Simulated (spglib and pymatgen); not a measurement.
Simulated powder pattern, Cu Kα1, λ = 1.54056 Å (kinematic, ideal powder, no thermal factors, no anomalous dispersion; the 14 strongest lines at most, above 1 %, up to 2θ = 90°):

```
2θ (°)  I/Imax (%)
------  ----------
22.94           17
23.32           26
26.03           12
32.80           20
32.94          100
33.61           23
41.09           12
46.87           13
47.68           19
54.58           13
58.65           11
58.90           11
59.68           21
69.09           11
```

**Question.** Which structure gives this pattern?
A. TlNiO3, Pnma (No. 62), a = 5.4556 Å, b = 7.7474 Å, c = 5.3279 Å, α = β = γ = 90.00°
B. Cs4Tl2O, R-3m, hexagonal axes (No. 166), a = b = 12.4261 Å, c = 20.8954 Å, α = β = 90.00°, γ = 120.00°
C. TlCrO3, Pnma (No. 62), a = 5.5218 Å, b = 7.8191 Å, c = 5.4168 Å, α = β = γ = 90.00°
D. Na4(NiO2)5, P-1 (No. 2), a = 5.1060 Å, b = 6.2386 Å, c = 6.8242 Å, α = 109.79°, β = 96.37°, γ = 106.11°

**Answer.** A, TlNiO3, Pnma (No. 62), a = 5.4556 Å, b = 7.7474 Å, c = 5.3279 Å, α = β = γ = 90.00°

Other candidates: Na4(NiO2)5, DFT-relaxed, Materials Project mp-753301; TlCrO3, DFT-relaxed, Materials Project mp-1105306; Cs4Tl2O, DFT-relaxed, Materials Project mp-1192166.

Structure: Materials Project mp-18001, relaxed with DFT. By spglib and pymatgen, symprec 0.01 Å.
